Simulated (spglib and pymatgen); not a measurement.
Zr₄Ir₂N: a form to analyse

This cell was written in a non-standard basis with a shifted origin.

```
Zr4Ir2N
1.0
   -6.21360     0.00000    -6.21360
   12.42721     6.21360     6.21360
   12.42721     0.00000     0.00000
Ir N Zr
8 4 16
Cartesian
  5.48910   1.21470  -2.49731
 14.80951   2.06273   0.60949
  3.23033   1.21470  -4.75608
 14.80951   4.32150  -1.64928
 15.65754   5.16953   3.71629
 12.55074   4.32150   0.60949
 17.91631   5.16953   1.45752
 12.55074   2.06273  -1.64928
  9.01992   1.63871  -2.07329
  5.91312   1.63871   1.03351
  9.01992   4.74551   1.03351
 12.12672   4.74551   4.14031
  2.80632   1.63871  -2.07329
 -1.85389   0.08531  -5.90808
 10.57332   2.36670  -3.62669
 10.57332   0.08531  -1.34531
  5.18513   3.19211  -0.51989
  7.46652   0.91073  -0.51989
 18.34033   4.74551   4.14031
  8.29193   0.08531  -3.62669
  7.46652   3.19211  -2.80128
  9.74791   3.19211  -0.51989
  7.46652   5.47350  -0.51989
  7.46652   3.19211   1.76149
 15.23353   4.74551   1.03351
  0.42750   0.08531  -3.62669
 10.57332   4.01753   2.58691
 12.12672   1.63871   1.03351
```

**Question.** Find the space group, the conventional cell and the occupied Wyckoff positions.

**Answer.** Cubic, point group m-3m, Pearson symbol cF112; the primitive cell holds 28 atoms. Sites, in one of the equivalent choices of origin:

Space group Fd-3m, origin choice 1 (No. 227); a = b = c = 12.4272 Å, α = β = γ = 90.00°

| atom | site | symmetry | x | y | z |
|---|---|---|---|---|---|
| Zr | 16c | .-3m | 0.1250 | 0.1250 | 0.1250 |
| Zr | 48f | 2.mm | 0.0000 | 0.0000 | 0.3164 |
| Ir | 32e | .3m | 0.3409 | 0.3409 | 0.3409 |
| N | 16d | .-3m | 0.6250 | 0.6250 | 0.6250 |

Coordinates from mp-1193886 of the Materials Project (computed, not measured). Worked out with spglib and pymatgen to 0.01 Å.
